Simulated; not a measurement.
Several settings converged on Rb (Im-3m, 1 atom in the cell)

```
CELL_PARAMETERS angstrom
     -2.83347     2.83347     2.83347
      2.83347    -2.83347     2.83347
      2.83347     2.83347    -2.83347
ATOMIC_POSITIONS crystal
  Rb 0.00000 0.00000 0.00000
```

Base method: LDA (PW92), default PAW files made with PBE (plane waves).

Base settings: basis.ecutwfc = 420 eV; kpoints.mp_grid.grid = 8 8 8; hamiltonian.xc = lda; hamiltonian.pseudopotentials = {kind: paw} (the program's default PAW files); scf.occupations.method = fermi_dirac; scf.occupations.width = 0.1 eV.

The count of work is k-points × plane waves × bands × iterations; it is no time. 

**The k-point mesh at a smearing width of 0.3 eV**

In this ladder: scf.occupations.width = 0.3 eV.

| kpoints.mp_grid.grid | free energy less the last step's (meV/atom) | pressure (GPa) | count of work / last |
|---|---|---|---|
| 3 3 3 | -34.69 | -0.43 | 0.016 |
| 4 4 4 | 6.96 | -0.32 | 0.031 |
| 5 5 5 | -1.40 | -0.35 | 0.039 |
| 6 6 6 | 0.41 | -0.34 | 0.062 |
| 8 8 8 | 0.04 | -0.34 | 0.11 |
| 9 9 9 | -0.01 | -0.34 | 0.14 |
| 11 11 11 | 0.00 | -0.34 | 0.22 |
| 16 16 16 | 0.00 | -0.34 | 0.57 |
| 20 20 20 | 0.00 | -0.34 | 1.0 |

Coarsest kpoints.mp_grid.grid that holds the free energy within 0.5 meV/atom of the last step, with all finer ones: 6 6 6, at 0.062 of the last step's count of work; the step before is off by 1.4 meV/atom.

Coarsest kpoints.mp_grid.grid that holds the pressure within 0.05 GPa of the last step, with all finer ones: 4 4 4, at 0.031 of the last step's count of work; the step before is off by 0.08 GPa.

**The width of Methfessel-Paxton smearing**

In this ladder: kpoints.mp_grid.grid = 13 13 13; scf.occupations.method = methfessel_paxton.

Narrow widths need finer meshes than wide ones, so the last steps can hold mesh noise.

| scf.occupations.width | free energy less the last step's (meV/atom) |
|---|---|
| 1 eV | 2.69 |
| 0.5 eV | -0.88 |
| 0.3 eV | 0.15 |
| 0.2 eV | 0.09 |
| 0.1 eV | -0.03 |
| 0.05 eV | 0.00 |

Widest scf.occupations.width that holds the free energy within 2 meV/atom of the last step, with all finer ones: 0.5 eV; the step before is off by 2.7 meV/atom.

On the base run: the starting cell has typed, rounded lattice constants, without a prior relaxation at this level. Its lattice was rescaled by up to half a per cent. The program's pressure includes its estimate of the finite-basis (Pulay) stress.

Keys are those of the program.
